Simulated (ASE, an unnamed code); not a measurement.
One thermal frame of composition Li2BeF4, cell Li32Be16F64, brought to this temperature after a much hotter stage, at a temperature that wasn't checked against the liquidus, so perhaps supercooled [in the CHGNet run: some atoms moved, others hardly; mean temperature 675 K (target 660 K); density 1.87 g/cm³, volume +4 % from the start cell's; mean pressure 0.5 GPa against a target of 0], 660 K, computed in the unnamed code (plane waves, PAW) at several levels on the same positions and k-sampling (Γ only); no spin polarisation or spin-orbit coupling.

Warnings of the HSE06 run: stress exchange threshold loose, stress scf threshold loose. 

The frame comes from MD with CHGNet (ASE). The base level is PBE (cutoff 420 eV), whose static pressure on this k-sampling is -1.6 GPa. On the run's last frame a denser k-mesh moved the forces by 0.000 eV/Å rms, the static pressure by 0.00 GPa and the free energy by 0 meV/atom, which is about how far such values are converged. That check is the base level's; hybrids converge more slowly with the size of the cell. Differences between levels on one k-sampling err less than the absolute values. Cutoffs of the other levels: 500 eV for r2SCAN, the files' default (420 eV for most) otherwise. Volume per atom 12.52 Å³.

```json
[
 {"level": "PBE", "static pressure less the base's (GPa)": "0", "rms force change from the base (eV/Å)": "0", "gap at the supercell's Γ (eV)": "5.31", "cost": "(base)"},
 {"level": "r2SCAN", "static pressure less the base's (GPa)": "(withheld)", "rms force change from the base (eV/Å)": "(withheld)", "gap at the supercell's Γ (eV)": "(withheld)", "cost": "very roughly 90 core-seconds"},
 {"level": "HSE06", "static pressure less the base's (GPa)": "(withheld)", "rms force change from the base (eV/Å)": "(withheld)", "gap at the supercell's Γ (eV)": "(withheld)", "cost": "very roughly 9 core-minutes"},
 {"level": "PBEsol", "static pressure less the base's (GPa)": "(withheld)", "rms force change from the base (eV/Å)": "(withheld)", "gap at the supercell's Γ (eV)": "(withheld)", "cost": "roughly 27 core-seconds"},
 {"level": "LDA", "static pressure less the base's (GPa)": "(withheld)", "rms force change from the base (eV/Å)": "(withheld)", "gap at the supercell's Γ (eV)": "(withheld)", "cost": "very roughly 26 core-seconds"}
]
```

Q: Complete the blanks.

A: 
- r2SCAN, static pressure less the base's (GPa): -2.3
- r2SCAN, rms force change from the base (eV/Å): 0.08
- r2SCAN, gap at the supercell's Γ (eV): 5.97
- HSE06, static pressure less the base's (GPa): -2.0
- HSE06, rms force change from the base (eV/Å): 0.11
- HSE06, gap at the supercell's Γ (eV): 7.27
- PBEsol, static pressure less the base's (GPa): -1.5
- PBEsol, rms force change from the base (eV/Å): 0.05
- PBEsol, gap at the supercell's Γ (eV): 5.33
- LDA, static pressure less the base's (GPa): -4.7
- LDA, rms force change from the base (eV/Å): 0.13
- LDA, gap at the supercell's Γ (eV): 5.14

The unnamed code is an electronic-structure program.
